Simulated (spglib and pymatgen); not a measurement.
Space group P6₃mc (No. 186); a = b = 9.819 Å, c = 7.505 Å, α = β = 90.00°, γ = 120.00°

```tsv
atom	site	symmetry	x	y	z
Eu	6c	.m.	0.2006	0.4012	0.0003
Eu	2b	3m.	0.3333	0.6667	0.4143
Br	6c	.m.	0.5340	0.0680	0.2056
Br	6c	.m.	0.1389	0.2778	0.3854
O	2b	3m.	0.3333	0.6667	0.1009
```

Task: Do the factor-group analysis of the Γ-point phonons.

Result: Point group 6mm, 22 atoms in the primitive cell, 66 modes. Γ = 8A1 + 3A2 + 8B1 + 3B2 + 11E1 + 11E2. Acoustic: A1 + E1. IR active: 7A1 + 10E1. Raman active: 7A1 + 10E1 + 11E2. Silent: 3A2 + 8B1 + 3B2. (Labels as in phonopy's character tables, standard setting.)

Structure: Materials Project mp-559031, relaxed with DFT. Worked out with spglib and pymatgen to 0.01 Å.
